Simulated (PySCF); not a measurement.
Gas-phase reaction: 4 SiHCl₃ → 2 SiCl₄ + H₃SiSiCl₃ + HCl

Energies from PySCF (xtb for GFN2), thermal terms from the rigid-rotor harmonic-oscillator model, ideal gas at 1 bar. † marks an energy on the PBE0/def2-TZVP geometry and frequencies; other levels use their own. MP2 and CCSD(T) freeze the core. All species are closed-shell singlets. H₃SiSiCl₃: computed as isolated molecules; such fragments, hydroxides, amides, oligomers or adducts are transient or little studied in the gas. MP2 isn't extrapolated to the basis-set limit. CCSD(T) isn't extrapolated to the basis-set limit.

```
level              ΔH°(298 K), kJ
-----------------  --------------
BLYP/def2-TZVP†               [?]
CCSD(T)/def2-SVP†              90
GFN2-xTB                      [?]
M06-2X/def2-TZVP†             113
MP2/def2-SVP†                 [?]
PBE/def2-TZVP†                 93
r2SCAN/def2-TZVP†             103
LDA/def2-TZVP†                [?]
```

**Question.** What belongs in the gaps?

**Answer.** 
- BLYP/def2-TZVP†, ΔH°(298 K), kJ: 110
- GFN2-xTB, ΔH°(298 K), kJ: 232
- MP2/def2-SVP†, ΔH°(298 K), kJ: 95
- LDA/def2-TZVP†, ΔH°(298 K), kJ: 84
